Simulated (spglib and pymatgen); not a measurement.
**NbH2 structure problem**

Space group Fm-3m (No. 225); a = b = c = 4.569 Å, α = β = γ = 90.00°

```tsv
atom	site	symmetry	x	y	z
Nb	4a	m-3m	0.0000	0.0000	0.0000
H	8c	-43m	0.2500	0.2500	0.2500
```

Which reflections appear in the electron diffraction pattern down [100]?

one of each Friedel pair, out to 0.98 1/Å (kinematic intensities, thin crystal, no double diffraction; above 0.5 % of the strongest):

```
hkl     g (1/Å)  d (Å)  I (%)
------  -------  -----  -----
020       0.438  2.285    100
002       0.438  2.285    100
022       0.619  1.615     80
0 2 -2    0.619  1.615     80
040       0.875  1.142     34
004       0.875  1.142     34
042       0.979  1.022     17
0 4 -2    0.979  1.022     17
024       0.979  1.022     17
0 2 -4    0.979  1.022     17
```

Structure: Materials Project mp-24154, relaxed with DFT. Worked out with spglib and pymatgen to 0.01 Å.
